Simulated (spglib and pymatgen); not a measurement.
## Cs2RbInF6: one structure

```cif
data_Cs8F24In4Rb4
_chemical_formula_sum 'Cs8 Rb4 In4 F24'
_space_group_name_H-M_alt 'Fm-3m'
_space_group_IT_number 225
_space_group_name_Hall '-F 4 2 3'
_cell_length_a 9.63852
_cell_length_b 9.63852
_cell_length_c 9.63852
_cell_angle_alpha 90.000
_cell_angle_beta 90.000
_cell_angle_gamma 90.000
loop_
_atom_site_label
_atom_site_type_symbol
_atom_site_symmetry_multiplicity
_atom_site_Wyckoff_symbol
_atom_site_fract_x
_atom_site_fract_y
_atom_site_fract_z
_atom_site_occupancy
Cs1 Cs 8 c 0.25000 0.25000 0.25000 1
Rb1 Rb 4 b 0.50000 0.50000 0.50000 1
In1 In 4 a 0.00000 0.00000 0.00000 1
F1 F 24 e 0.00000 0.00000 0.21943 1
```

Treat the ions as point charges Cs +1, Rb +1, In +3, F -1: what are the Madelung potentials and the lattice sum per formula unit?

Ewald energy -86.59 eV per Cs2RbInF6 (-8355 kJ/mol). Potentials: Cs (8c) -7.97 V, Rb (4b) -10.39 V, In (4a) -27.76 V, F (24e) 10.59 V (zero of potential: the cell average). This is the point-charge term alone, without repulsion, polarisation or covalency.

Coordinates from mp-989605 of the Materials Project (computed, not measured). Analysis: spglib and pymatgen, 0.01 Å.
